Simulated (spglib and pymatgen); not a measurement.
Space group Cmcm (No. 63); a = 4.223 Å, b = 10.711 Å, c = 13.791 Å, α = β = γ = 90.00°

| atom | site | symmetry | x | y | z |
|---|---|---|---|---|---|
| Er | 8f | m.. | 0.0000 | 0.0786 | 0.6128 |
| Er | 4c | m2m | 0.0000 | 0.6475 | 0.2500 |
| Ge | 8f | m.. | 0.0000 | 0.6161 | 0.0406 |
| Ge | 4c | m2m | 0.0000 | 0.3371 | 0.2500 |
| Ru | 8f | m.. | 0.0000 | 0.2131 | 0.0826 |

Problem. How many optical modes are there at Γ, of which symmetry, and which show in IR and Raman spectra?

Solution. Point group mmm, 16 atoms in the primitive cell, 48 modes. Γ = 8Ag + 5B1g + 3B2g + 8B3g + 3Au + 8B1u + 8B2u + 5B3u. Acoustic: B1u + B2u + B3u. IR active: 7B1u + 7B2u + 4B3u. Raman active: 8Ag + 5B1g + 3B2g + 8B3g. Silent: 3Au. (Labels as in phonopy's character tables, standard setting.)

Coordinates from mp-1105754 of the Materials Project (computed, not measured). Analysis: spglib and pymatgen, 0.01 Å.
